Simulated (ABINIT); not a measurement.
Worked example: self-consistent single point of AlB2 (P6/mmm, 3 atoms in the cell) in ABINIT.

Level of theory: PBEsol, PAW (JTH v2.0 PBE PAW, files made for PBE) (plane waves; ABINIT).

```xyz
3
Lattice="1.5160 -2.6258 0.0000 1.5160 2.6258 0.0000 0.0000 0.0000 3.2838" Properties=species:S:1:pos:R:3 pbc="T T T"
Al     0.0000     0.0000     0.0000
B      1.5160     0.8753     1.6419
B      1.5160    -0.8753     1.6419
```

Reference input (self-consistent single point, DFT, PBE, plane waves, PAW (JTH v2.0 PBE PAW)): pseudos = [Al.GGA_PBE-JTH.xml, B.GGA_PBE-JTH.xml]; ecut = 21 Ha; pawecutdg = 42 Ha; pawxcdev = 0; ixc = 11; occopt = 7; tsmear = 0.00499791 Ha; ngkpt = 16 16 13; nshiftk = 1; shiftk = 0 0 0; potentials = JTH v2.0 PBE PAW; nband = 10. This run's input differs from it in these lines:

```diff
@@ -20,3 +20,3 @@
 pawxcdev 0
-ixc 11
+ixc -116133
 occopt 7
```

Log, with long lists cut:

```
--- !BeginCycle
solver: {iscf: 17, nstep: 100, nline: 4, wfoptalg: 10, }
tolerances: {toldfe: 1.00E-09, }
...

     iter   Etot(hartree)      deltaE(h)  residm     nres2
 ETOT  1  -7.8312059052028    -7.831E+00 1.874E-01 7.881E+00
 ETOT  2  -7.8222196923004     8.986E-03 3.394E-02 5.027E-01
 ETOT  3  -7.8193546907624     2.865E-03 9.352E-03 2.525E-02
 ETOT  4  -7.8193150395108     3.965E-05 2.085E-03 3.845E-04
 ETOT  5  -7.8193118863235     3.153E-06 1.231E-03 2.326E-05
 ETOT  6  -7.8193117994757     8.685E-08 2.840E-04 4.826E-07
 ETOT  7  -7.8193117972378     2.238E-09 2.523E-04 4.156E-08
 ETOT  8  -7.8193117970245     2.132E-10 1.299E-04 7.772E-10
 ETOT  9  -7.8193117970271    -2.602E-12 1.452E-04 8.939E-11
 At SCF step    9, etot is converged :
  for the second time, diff in etot=  2.602E-12 < toldfe=  1.000E-09

 Cartesian components of stress tensor (hartree/bohr^3)
  sigma(1 1)=  2.29102749E-04  sigma(3 2)=  0.00000000E+00
  sigma(2 2)=  2.29102749E-04  sigma(3 1)=  0.00000000E+00
  sigma(3 3)=  8.39967685E-05  sigma(2 1)=  0.00000000E+00

 ----iterations are completed or convergence reached----

 reduced coordinates (array xred) for    3 atoms
       0.000000000000      0.000000000000      0.000000000000
       0.333333333333      0.666666666667      0.500000000000
       0.666666666667      0.333333333333      0.500000000000
 cartesian forces (eV/Angstrom) at end:
    1      0.00000000000000    -0.00000000000000    -0.00000000000000
    2      0.00000000000000     0.00000000000000    -0.00000000000000
   [... lines left out ...]
 Fermi (or HOMO) energy (hartree) =   0.39828   Average Vxc (hartree)=  -0.42325
 Fermi (or HOMO) energy (eV) =  10.83788   Average Vxc (eV)= -11.51723
   [... lines left out ...]
'-kT*entropy'       : -1.34225572123118E-04
total_energy        : -7.81930834710861E+00
total_energy_eV     : -2.12774200952874E+02
...

-Cartesian components of stress tensor (GPa)         [Pressure= -5.3174E+00 GPa]
- sigma(1 1)=  6.74043446E+00  sigma(3 2)=  0.00000000E+00
- sigma(2 2)=  6.74043446E+00  sigma(3 1)=  0.00000000E+00
- sigma(3 3)=  2.47126983E+00  sigma(2 1)=  0.00000000E+00

 Calculation completed.
```

The run converged in 9 iterations. Against the reference run the pressure goes from -3.39 to -5.32 GPa.

The starting cell has typed, rounded lattice constants, without a prior relaxation at this level. Its lattice was rescaled by a random factor within 2.5 % of one. The potentials were made for another functional than the one used. With a pressure of about -5 GPa the cell is away from its equilibrium volume at this level.

Cost on one core of a shared machine: roughly 70 s.
